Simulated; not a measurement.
## SrTlBr2F (perovskite-derived) (P4/mmm): a band-gap study from PBE to G0W0 at the band limit

Wanted: the gap of SrTlBr2F (perovskite-derived) (P4/mmm) by functionals, hybrids and G0W0, carried to the basis limit, with what remains uncertain.

Calculated with an electronic-structure code; density functionals, hybrids, G0W0, plane waves, PAW.

## Step 1: The starting structure

The structure is tetragonal, space group P4/mmm (No. 123). Conventional cell: a = 4.901 Å, b = 4.901 Å, c = 4.901 Å, α = 90.00°, β = 90.00°, γ = 90.00°. Nearest to Tl lie 4 F at 3.47 Å and 8 Br at 3.47 Å. Sr has 4 Br at 2.45 Å and 2 F at 2.45 Å nearest. Nearest to F lie 2 Sr at 2.45 Å. Nearest to Br lie 2 Sr at 2.45 Å and 4 Tl at 3.47 Å. It derives from SrTlF3. Farther neighbours and most contacts between anions are not listed.

The start is a generated structure, not a measured one. Spin-orbit coupling is left out unless a step names it. The default PAW set here is soft_2. Its files were made with PBE.

## Step 2: Relaxing the structure

A relaxation at this level of theory: leftover forces would pass straight into the levels.

This step: DFT, PBE-D3(BJ), plane waves, PAW.

Input file input.yaml:

```yaml
crystal:
  lattice:
    - [4.9010623512, 0.0, 0.0]
    - [0.0, 4.9010623512, 0.0]
    - [0.0, 0.0, 4.9010623512]
  atoms:
    - { symbol: Tl, position: [0.0, 0.0, 0.0] }
    - { symbol: Sr, position: [0.5, 0.5, 0.5] }
    - { symbol: F, position: [0.5, 0.5, 0.0] }
    - { symbol: Br, position: [0.5, 0.0, 0.5] }
    - { symbol: Br, position: [0.0, 0.5, 0.5] }
kpoints:
  mp_grid: { grid: [4, 4, 4] }
hamiltonian:
  xc: pbe
  dispersion: d3bj
scf:
  occupations: { method: fermi_dirac, width: 0.02 }
relax:
  f_tol: 0.01
  max_steps: 100
  cell: {}
output:
  write_density: true
  write_potential: true
  elf: true
  volumetric_format: npy
```

Launch:

```sh
dft run input.yaml --threads 4 --pin off --max-ram 17510MiB --backend cpu --events-out ev --progress --plain --runs-dir out
```

Numbers of over 12 decimals in the logs are rounded to 6 here.

What it wrote:

```text
Engine: dft, aarch64-unknown-linux-gnu
Pseudopotentials: kind: paw
Pseudopotential: Tl, paw, valence charge 13, recommended cutoff 420 eV (normal), Tl.paw
Pseudopotential: Sr, paw, valence charge 10, recommended cutoff 420 eV (normal), Sr.paw
Pseudopotential: F, paw, valence charge 7, recommended cutoff 420 eV (normal), F.paw
Pseudopotential: Br, paw, valence charge 7, recommended cutoff 420 eV (normal), Br.paw
Functional definition: PBE
  parameter kappa = 0.804
  parameter beta = 0.066725
  exchange = pbe_x(kappa = kappa, mu = beta*pi^2/3)
  correlation = pbe_c(beta = beta)
Crystal: 5 atoms, lattice volume = 117.726 Å³
Basis set: ecut = 420 eV, 2325 PW (Γ), exchange–correlation on 72×72×72 points (8 copies of the dense FFT grid, shifted against one another)
Bands: 27, of which v1, the nominal top of the filled ones, is band 22 counted from 1 (21 counted from 0)
Symmetry: 16 space group operations
Space group: P4/mmm (ITA 123), of the structure as read, at distance tolerance 4.9e-5 Å
k-points: 18 of 64
Non-local potential: Tl, projectors of the file, l = 0: 2, l = 1: 2, l = 2: 2, l = 3: 1
Non-local potential: Sr, projectors of the file, l = 0: 3, l = 1: 2, l = 2: 2
Non-local potential: F, projectors of the file, l = 0: 2, l = 1: 2, l = 2: 1
Non-local potential: Br, projectors of the file, l = 0: 2, l = 1: 2, l = 2: 2
PAW form: soft (Blöchl's): semilocal exchange-correlation on the pseudo side does not see the compensation charge
PAW one-centre angular grid: Tl, 590 points (default); XC on 64 Gauss nodes
PAW one-centre angular grid: Sr, 110 points (default); XC on 64 Gauss nodes
PAW one-centre angular grid: F, 110 points (default); XC on 64 Gauss nodes
PAW one-centre angular grid: Br, 110 points (default); XC on 64 Gauss nodes
Initial density: superposition of atomic densities (neutral atoms: chi_scale 0, normalization atom), corrected by the library's trained network
Initial wavefunctions: pseudopotential atomic-orbital guess
Functional: x = pbe(κ = 0.804, μ = 0.219515), c = pbe(β = 0.066725)
SCF iter   1: F=—  HF=-21367.201757 eV  |F-HF|=—  |Δ(HF+E_count)|=         —  Δρ=1.85e-3  dr2=2.44e-3  ethr=1.77e-3  ⟨swp⟩=9.6  Hψ=2990  notcnv=0
preconditioner: auto → Resta (q_TF=auto, 2.316 Å⁻¹)  ε∞=3.9  [insulator: Δε(μ)=2.717 eV  Ē_g=13.120 eV  σ=0.020 eV  W_gap=1.00  n_scr=26 (ndim 8)  ℏωp=22.2 eV  f_vac=0.013  D(μ)=0.00/eV (n_scr^D=0)  ε∞_Penn≈3.9]
SCF iter   2: F=—  HF=-21367.201736 eV  |F-HF|=—  |Δ(HF+E_count)|=   2.16e-5  Δρ=1.02e-3  dr2=9.08e-4  ethr=5.53e-6  ⟨swp⟩=2.9  Hψ=1184  notcnv=0  defer=18
SCF iter   3: F=—  HF=-21367.201675 eV  |F-HF|=—  |Δ(HF+E_count)|=   6.08e-5  Δρ=4.17e-4  dr2=1.26e-4  ethr=2.06e-6  ⟨swp⟩=2.2  Hψ=850  notcnv=0  defer=18
[...]
basis re-selected at this cell: Δ(F+E_penalty+E_count) = -1.009e-2 eV, ΔP = +0.030 GPa vs the last step (what re-selecting the basis moved, of the pressure what is left beyond the Pulay correction that the steps carried, after the strain that the cell walked since its last selection, with what the two solves' SCF thresholds leave and, on support functions, any second-order correction that the steps lacked; it is no measure of the basis error at this ecutwfc). The dense FFT grid was sized anew with the basis: this SCF ran on 45×45×32 points, the steps before it on 40×40×32, so part of this shift can come from that change (see relax.cell in the input reference). [rest of the remark cut]
SCF converged after 6 iterations
Free energy (F): -21371.748727 eV
Harris-Foulkes:  -21371.748727 eV  (|F-HF|=1.09e-11)
Internal energy: -21371.748727 eV  (E = F + TS)
E sigma→0 (E₀):  -21371.748727 eV
Fermi energy:    3.333404 eV
--- Per-component energies (eV) ---
  E_band       = -274.917267
  E_kinetic    = 1050.573033
  E_local      = -3190.914919  (includes V_loc(G=0)·N_el)
  E_nonlocal   = 734.088942
  E_hartree    = 1072.301416
  E_xc         = -1014.091096
  E_vxc        = -614.437304  (∫ρ·V_xc dr)
  E_paw        = -17550.172129  (= ΣΔE_a)
  E_vpaw       = -398.831948  (= ΣTr[D̂ρ^β])
  E_aug_tail   = 0.002094  (compensation charges beyond the density's cutoff)
  E_ewald      = -2472.433506
  E_disp       = -1.102561  (pairwise vdW)
  E_smearing   = -0.000000  (= −TS)
  E_closure    = 0.000000  (closes the sum)
  Σ components = -21371.748727   (vs F -21371.748727, Δ=0.00e0)
--- Forces (eV/Å), atoms counted from 1 ---
  atom   1  Tl    -0.00000000    -0.00000000     0.00000000
  atom   2  Sr     0.00000000     0.00000000    -0.00000000
  atom   3  F      0.00000000    -0.00000000    -0.00000000
  atom   4  Br    -0.00000000     0.00000000    -0.00000000
  atom   5  Br     0.00000000     0.00000000     0.00000000
  max |Σ_I F_I| component: 8.36e-29 eV/Å
--- Stress (GPa, compression-positive) ---
        0.044518       0.000000      -0.000000
        0.000000       0.044518      -0.000000
       -0.000000      -0.000000      -0.035405
  P = ⅓ Tr σ = 0.0179 GPa (0.179 kbar)
--- Band table (eV; the first three rows and the last of 18) ---
  k-point 0: bands = [... 18 lower, 1.5808, 1.6139, 1.6139, 1.8661, 7.3037, 7.3037, 7.6431, 8.0166, ... 1 higher]
  k-point 1: bands = [... 18 lower, 1.5737, 1.5902, 1.6376, 1.6376, 5.9833, 6.6367, 6.6367, 7.7884, ... 1 higher]
  k-point 2: bands = [... 18 lower, 1.3442, 1.6856, 1.6856, 1.7035, 4.7717, 6.1055, 6.1055, 7.9553, ... 1 higher]
  k-point 17: bands = [... 18 lower, 0.9432, 1.3131, 1.3131, 1.8682, 6.6965, 7.3141, 7.3141, 8.9616, ... 1 higher]
--- Relaxed structure (13 steps of the walk, 13 accepted, 2 SCFs on fresh bases) ---
  F+E_penalty+E_count = -21371.74872724 eV   max|allowed force component| = 3.913e-29 eV/Å   (the final SCF, on the basis selected at the relaxed cell)
  cell:  # Å, volume = 167.9255 Å³
    - [6.052262, 0, 0.0]
    - [0, 6.052262, 0.0]
    - [0.0, 0.0, 4.584386]
  atoms:
    - { symbol: Tl, position: [0, 0, 0.0] }
    - { symbol: Sr, position: [0.500000, 0.500000, 0.5] }
    - { symbol: F, position: [0.500000, 0.500000, 0.0] }
    - { symbol: Br, position: [0.500000, 0, 0.5] }
    - { symbol: Br, position: [0, 0.500000, 0.5] }
```

Wall time 17 s (4 threads of Arm Neoverse V2, shared host); peak memory 0.52 GiB; 60 s of CPU time.

Step by step:

```
step  energy less that of the first step (eV)  largest force component (eV/Å)  pressure (GPa)  volume (Å³)
   1                                   0.0000                          0.0000           23.84       117.73
   2                                  -2.0587                          0.0000           13.04       129.09
   3                                  -3.2969                          0.0000            7.91       138.87
   4                                  -3.9082                          0.0000            1.71       150.33
   5                                  -4.0741                          0.0000            0.62       152.05
   6                                  -4.0781                          0.0000            0.35       153.43
   7                                  -4.0800                          0.0000            0.14       155.46
   8                                  -4.0788                          0.0000           -0.14       158.41
   9                                  -4.0800                          0.0000            0.03       156.97
 10*                                  -4.4060                          0.0000            2.45       156.97
  11                                  -4.5147                          0.0000            0.58       165.47
  12                                  -4.5347                          0.0000            0.02       168.05
  13                                  -4.5366                          0.0000            0.04       167.80
  14                                  -4.5368                          0.0000           -0.01       167.93
 15*                                  -4.5469                          0.0000            0.02       167.93
```

Relaxation steps marked * repeat the geometry before them on a plane-wave basis chosen anew for their cell, so energy and pressure can jump there.

The run keeps the 16 symmetry operations that it works with, so distortions that break them were not tested.

```
     cell as run  before  after   change
           a (Å)   4.901  6.052  +23.5 %
           b (Å)   4.901  6.052  +23.5 %
           c (Å)   4.901  4.584   -6.5 %
volume (Å³/atom)   23.55  33.59  +42.6 %
```

## Step 3: PBE bands

Levels along a band path, at the cheap level, show where the edges lie and whether the meshes to come will hold them.

This step: DFT, PBE, plane waves, PAW.

Input file input.yaml:

```yaml
crystal:
  lattice:
    - [6.0522618723, 0.0, 0.0]
    - [0.0, 6.0522618723, 0.0]
    - [0.0, 0.0, 4.584386473]
  atoms:
    - { symbol: Tl, position: [0.0, 0.0, 0.0] }
    - { symbol: Sr, position: [0.5, 0.5, 0.5] }
    - { symbol: F, position: [0.5, 0.5, 0.0] }
    - { symbol: Br, position: [0.5, 0.0, 0.5] }
    - { symbol: Br, position: [0.0, 0.5, 0.5] }
kpoints:
  mp_grid: { grid: [4, 4, 6] }
  band_path:
    path:
      - [[0.0, 0.0, 0.0], [0.0, 0.5, 0.0], [0.5, 0.5, 0.0], [0.0, 0.0, 0.0], [0.0, 0.0, 0.5], [0.0, 0.5, 0.5], [0.5, 0.5, 0.5], [0.0, 0.0, 0.5]]
      - [[0.0, 0.5, 0.0], [0.0, 0.5, 0.5]]
      - [[0.5, 0.5, 0.0], [0.5, 0.5, 0.5]]
    npoints: 10
hamiltonian:
  xc: pbe
scf:
  occupations: { method: fermi_dirac, width: 0.02 }
  n_extra_bands: 5
output:
  eigenvalues: true
  forces: true
  stress: true
  write_density: true
  write_potential: true
  elf: true
  volumetric_format: npy
```

What it wrote:

```text
[...]
Crystal: 5 atoms, lattice volume = 167.925 Å³
Basis set: ecut = 420 eV, 3291 PW (Γ), exchange–correlation on 90×90×64 points (8 copies of the dense FFT grid, shifted against one another)
Bands: 27, of which v1, the nominal top of the filled ones, is band 22 counted from 1 (21 counted from 0)
Symmetry: 16 space group operations
[...]
k-points: 24 of 96
[...]
SCF iter   1: F=—  HF=-21370.645475 eV  |F-HF|=—  |Δ(HF+E_count)|=         —  Δρ=8.88e-4  dr2=2.94e-3  ethr=1.77e-3  ⟨swp⟩=9.0  Hψ=3790  notcnv=0
[...]
SCF iter   6: F=-21370.646597 eV  HF=-21370.646597 eV  |F-HF|=3.00e-8  |Δ(HF+E_count)|=   1.10e-6  Δρ=5.35e-6  dr2=4.35e-8  ethr=2.27e-10  ⟨swp⟩=13.4  Hψ=6023  notcnv=0
SCF 1 converged in 6 iterations: F = -21370.646597 eV  dr2 = 4.35e-8
[...]
NSCF: frozen V_eff on 93 k-points
SCF converged after 6 iterations
Free energy (F): -21370.646597 eV
[...]
Internal energy: -21370.646597 eV  (E = F + TS)
E sigma→0 (E₀):  -21370.646597 eV
Fermi energy:    3.337371 eV
[...]
--- Stress (GPa, compression-positive) ---
        0.482503       0.000000       0.000000
        0.000000       0.482503       0.000000
        0.000000       0.000000       0.405327
  P = ⅓ Tr σ = 0.4568 GPa (4.568 kbar)
--- Band table (eV; the first three rows and the last of 24) ---
  k-point 0: bands = [... 18 lower, 1.5804, 1.6135, 1.6135, 1.8657, 7.3038, 7.3038, 7.6430, 8.0165, ... 1 higher]
  k-point 1: bands = [... 18 lower, 1.5602, 1.6226, 1.6226, 1.7235, 6.7487, 6.9420, 6.9420, 7.7134, ... 1 higher]
  k-point 2: bands = [... 18 lower, 1.4636, 1.6187, 1.6579, 1.6579, 5.3508, 6.3619, 6.3619, 7.8686, ... 1 higher]
  k-point 23: bands = [... 18 lower, 0.9429, 1.3128, 1.3128, 1.8679, 6.6965, 7.3141, 7.3141, 8.9616, ... 1 higher]
```

Wall time 4.3 s (4 threads); peak memory 0.56 GiB.

Numbers from this step:

- pressure: 0.4568 GPa
- filled bands: 22
- gap: 2.904 eV
- valence top at: A
- conduction bottom at: Z
- least direct gap: 3.069 eV

The gap is indirect, with the least direct gap 0.16 eV higher.

Electronic bands along the path, in eV, zero at the top of the highest nominally filled band:

```
    point  band 19  band 20  band 21  band 22  band 23  band 24  band 25  band 26
        Γ    -0.29    -0.25    -0.25     0.00     5.44     5.44     5.78     6.15
  halfway    -0.36    -0.34    -0.26    -0.04     4.49     5.30     5.92     6.45
        X    -0.47    -0.23    -0.10    -0.09     3.84     5.25     5.71     7.32
  halfway    -0.55    -0.20    -0.13    -0.11     3.83     4.48     5.50     7.58
        M    -0.23    -0.16    -0.16    -0.04     3.82     3.82     5.30     8.09
  halfway    -0.49    -0.37    -0.23    -0.08     4.40     4.59     5.69     6.80
        Γ    -0.29    -0.25    -0.25     0.00     5.44     5.44     5.78     6.15
  halfway    -0.29    -0.28    -0.23    -0.23     4.12     4.77     4.77     5.92
        Z    -0.52    -0.18    -0.18    -0.16     2.90     4.24     4.24     6.09
  halfway    -0.65    -0.58    -0.32    -0.24     3.44     4.28     4.71     6.55
        R    -0.88    -0.61    -0.54    -0.19     4.01     4.32     5.21     7.22
  halfway    -0.79    -0.70    -0.39    -0.19     4.35     4.86     5.31     7.25
        A    -0.93    -0.56    -0.56     0.00     4.83     5.45     5.45     7.09
  halfway    -0.79    -0.55    -0.45    -0.22     3.84     4.75     4.82     6.93
        Z    -0.52    -0.18    -0.18    -0.16     2.90     4.24     4.24     6.09
jump to X    -0.47    -0.23    -0.10    -0.09     3.84     5.25     5.71     7.32
  halfway    -0.60    -0.54    -0.51    -0.05     4.53     4.63     4.79     7.26
        R    -0.88    -0.61    -0.54    -0.19     4.01     4.32     5.21     7.22
jump to M    -0.23    -0.16    -0.16    -0.04     3.82     3.82     5.30     8.09
  halfway    -0.82    -0.39    -0.39    -0.02     4.55     4.55     4.99     7.65
        A    -0.93    -0.56    -0.56     0.00     4.83     5.45     5.45     7.09
```

ELF in the ac plane at fractional y = 0.500, with atoms of Sr and F and Br within 0.2 Å of it. It is the smooth field of the valence electrons, not physical close to the nuclei.

Ten even steps from '0' (0.01) to '9' (0.87), each cell a mean:
```
00000379888610000
54300147876300145
98730001221001588
99961036775103899
48982289889515996
04982397249715981
15982298569615983
89972169998304999
99851013432002799
77510023443100367
22100268998510012
00000488679620000
```
Columns run along a (6.1 Å), rows up along c (4.6 Å). Atoms in or near the plane, at fractional coordinates: Sr at (0.50, 0.50), F at (0.50, 0.00), Br at (0.00, 0.50).

Electrostatic potential energy in the ac plane at fractional y = 0.500, with atoms of Sr and F and Br within 0.2 Å of it. With pseudopotentials it is smooth inside the atoms' cores, unlike the true potential.

Ten even steps from '0' (-91 eV) to '9' (9 eV), each cell a mean:
```
99999997558999999
99999999889999999
99999999999999999
78999987778999997
34899973115899963
12699860003899842
23799871004899852
56899986447899985
99999998889999999
99999999999999999
99999998679999999
99999996557999999
```
Columns run along a (6.1 Å; values clipped at the 3rd and 97th percentile), rows up along c (4.6 Å). Atoms in or near the plane, at fractional coordinates: Sr at (0.50, 0.50), F at (0.50, 0.00), Br at (0.00, 0.50).

## Step 4: PBE+SOC

Spin-orbit coupling can split or shift the edges; a non-collinear run measures by how much.

This step: DFT, PBE with spin-orbit coupling, plane waves, PAW.

input.yaml, the sections that differ from step 3:

```yaml
kpoints:
  mp_grid: { grid: [4, 4, 6] }
  band_path:
    path:
      - [0.0, 0.0, 0.0]
      - [0.0, 0.5, 0.0]
      - [0.5, 0.5, 0.0]
      - [0.0, 0.0, 0.5]
      - [0.0, 0.5, 0.5]
      - [0.5, 0.5, 0.5]
    npoints: 1
scf:
  occupations: { method: fixed }
  n_extra_bands: 10
magnetization:
  noncollinear: true
  spin_orbit: true
output:
  eigenvalues: true
  forces: true
  stress: true
# crystal, hamiltonian: as in step 3
```

What it wrote:

```text
[...]
non-collinear run that drives no moment, with spin-orbit: no starting moment large enough to seed its density (crystal.atoms[].spin), no starting occupations that ask for one, no magnetisation constraint and no magnetic field, so the semilocal B_xc is pinned to zero
Crystal: 5 atoms, lattice volume = 167.925 Å³
[...]
k-point 0: bands = [... 40 lower, 1.7423, 1.7423, 1.8896, 1.8896, 6.3391, 6.3391, 7.6368, 7.6368, ... 6 higher]
  k-point 1: bands = [... 40 lower, 1.7238, 1.7238, 1.7881, 1.7881, 5.8856, 5.8856, 7.1585, 7.1585, ... 6 higher]
  k-point 2: bands = [... 40 lower, 1.7539, 1.7539, 1.8109, 1.8109, 4.9484, 4.9484, 6.1741, 6.1741, ... 6 higher]
  k-point 23: bands = [... 40 lower, 1.3182, 1.3182, 1.8873, 1.8873, 6.0768, 6.0768, 7.2588, 7.2588, ... 6 higher]
[key lines of the parts left out:]
SCF converged after 11 iterations
Magnetization: |M| = 0.0000 μB,  M = (+0.0000, +0.0000, +0.0000) μB
Free energy (F): -21407.620720 eV
Fermi energy:    1.927335 eV
P = ⅓ Tr σ = 0.4123 GPa (4.123 kbar)
```

Wall time 15 s (4 threads); peak memory 1 GiB.

This step gave:

| Quantity | Value |
| --- | --- |
| pressure | 0.4123 GPa |
| gap | 2.533 eV |
| valence top at | M |
| conduction bottom at | Z |
| least direct gap | 2.622 eV |

The gap stands −0.37 eV against PBE, and the valence top moves to (0.500, 0.500, 0.000).

## Step 5: r2SCAN

r2SCAN sits between gradient functionals and hybrids in what it does to gaps, at little more than semilocal cost.

This step: DFT, r2SCAN, plane waves, PAW.

input.yaml, as its differences from that of step 4:

```diff
@@ -23,9 +23,6 @@
 hamiltonian:
-  xc: pbe
+  xc: r2scan
 scf:
   occupations: { method: fixed }
-  n_extra_bands: 10
-magnetization:
-  noncollinear: true
-  spin_orbit: true
+  n_extra_bands: 5
 output:
```

What it wrote:

```text
[...]
Crystal: 5 atoms, lattice volume = 167.925 Å³
Basis set: ecut = 500 eV, 4257 PW (Γ), exchange–correlation on 180×180×144 points (64 copies of the dense FFT grid, shifted against one another)
Bands: 27, of which v1, the nominal top of the filled ones, is band 22 counted from 1 (21 counted from 0)
Symmetry: 16 space group operations
[...]
k-points: 24 of 96
[...]
k-point 0: bands = [... 18 lower, 1.1777, 1.2090, 1.2090, 1.4629, 7.3816, 7.3816, 7.7820, 8.1674, ... 1 higher]
  k-point 1: bands = [... 18 lower, 1.1660, 1.2198, 1.2198, 1.3182, 6.8487, 7.0098, 7.0098, 7.8585, ... 1 higher]
  k-point 2: bands = [... 18 lower, 1.0528, 1.2344, 1.2561, 1.2561, 5.4094, 6.4162, 6.4162, 8.0284, ... 1 higher]
  k-point 23: bands = [... 18 lower, 0.5530, 0.8822, 0.8822, 1.4670, 6.7414, 7.3926, 7.3926, 9.0387, ... 1 higher]
[key lines of the parts left out:]
SCF converged after 7 iterations
Free energy (F): -21417.536723 eV
Fermi energy:    1.467027 eV
P = ⅓ Tr σ = -0.3470 GPa (-3.470 kbar)
```

Wall time 4.5 s (4 threads); peak memory 0.82 GiB; 17 s of CPU time.

Numbers from this step:

```
pressure             : -0.3470 GPa
gap                  : 3.355 eV
valence top at       : A
conduction bottom at : Z
least direct gap     : 3.503 eV
```

The gap stands +0.45 eV against PBE.

(Continued in part 2 of 2.)

[Paths, hosts, dates, memory and timing lines, banners, echoed tables and standing remarks are left out of the program output.]

[Logs are printed without paths, hosts, clocks, repeated set-up lines and the standing remarks that a program may print on its own settings, such as how far it seeks lower states.]

[Runs of the session that timed out or met a known fault of the program may be left out.]

[Cells called generated may have been cut or substituted from an entry of the Crystallography Open Database or the Materials Project.]

[Hosts, paths, dates, database ids (printed as entryN), source tags and the programs' standing remarks are cut or masked in the printed files.]
